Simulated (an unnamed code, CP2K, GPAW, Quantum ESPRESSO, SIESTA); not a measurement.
## Zn₂SeS (P1, 4 atoms in the cell) computed with different codes at matched settings

Self-consistent single point.

```
Zn2SeS
1.0
    3.90929     0.00000     0.00000
    0.00000     3.90929     0.00000
    0.00000     0.00000     5.52212
Zn Se S
2 1 1
Direct
  0.51062   0.98869   0.75631
  0.99391   0.50904   0.23499
  0.00009   0.99796   0.50170
  0.49538   0.50431   0.00701
```

Shared settings, as the unnamed code writes them: kpoints.mp_grid.grid = 5 5 4; scf.occupations.method = fixed. Potentials and cutoffs stand in the table.

```
code                                                                                                                                 model  pressure (GPa)  largest force (eV/Å)  gap on the mesh (eV)       cutoff
----------------  ------------------------------------------------------------------------------------------------------------------------  --------------  --------------------  --------------------  -----------
CP2K                                                  LDA (Pade form), GPW, DZVP-MOLOPT-SR-GTH basis, GTH-PADE potentials (GTH_POTENTIALS)           -2.80                 0.527                 1.331  grid 600 Ry
GPAW                                                                         LDA (Perdew-Wang 92), GPAW PAW datasets LDA (gpaw-data 1.0.1)           -3.67                 0.476                 1.352       800 eV
unnamed                                                                                                LDA (PW92), PAW files made with PBE           -3.44                 0.480                 1.344      default
Quantum ESPRESSO                                                                       LDA (PZ), GBRV 1.5 ultrasoft (LDA) pseudopotentials           -3.54                 0.485                 1.340        50 Ry
SIESTA            LDA PW92, numerical atomic orbitals TZP, PseudoDojo LDA standard norm-conserving potentials (rewritten from UPF to PSML)           -4.90                 0.718                 1.573  grid 400 Ry
```

Size of the force on each atom (eV/Å): Sizes of forces hide their directions.

| code | Zn1 | Zn2 | Se3 | S4 |
|---|---|---|---|---|
| CP2K | 0.527 | 0.237 | 0.370 | 0.456 |
| GPAW | 0.476 | 0.223 | 0.337 | 0.427 |
| unnamed code | 0.480 | 0.227 | 0.341 | 0.432 |
| Quantum ESPRESSO | 0.485 | 0.229 | 0.347 | 0.436 |
| SIESTA | 0.718 | 0.269 | 0.461 | 0.539 |

Gaps are read on the mesh.

The spread over the programs that give each value: pressure within 2.10 GPa; largest force within 0.242 eV/Å; gap on the mesh within 0.242 eV.

CP2K and SIESTA use small atom-centred bases, whose incompleteness enters pressures, forces and empty levels differently from a plane-wave cutoff. The unnamed code's pressure is given at a fixed set of plane waves, as the other plane-wave codes print theirs; with its correction for the finite basis it is -3.39 GPa. The same LDA comes in different parametrisations, which differ slightly. In the pressure, SIESTA (by 1.36) lies more than 1 GPa from the median of the plane-wave programs. In the gap, SIESTA (by 0.229) lies more than 0.12 eV from the median of the plane-wave programs. In the force vectors, SIESTA (by 0.243) lies more than 0.08 eV/Å from the median of the plane-wave programs.

The starting cell comes from a database of computed structures (which also holds hypothetical and non-ambient phases and stackings), without a prior relaxation at this level. Its atoms were displaced at random from the sites of space group no. 115.

Keys are those of the unnamed code.
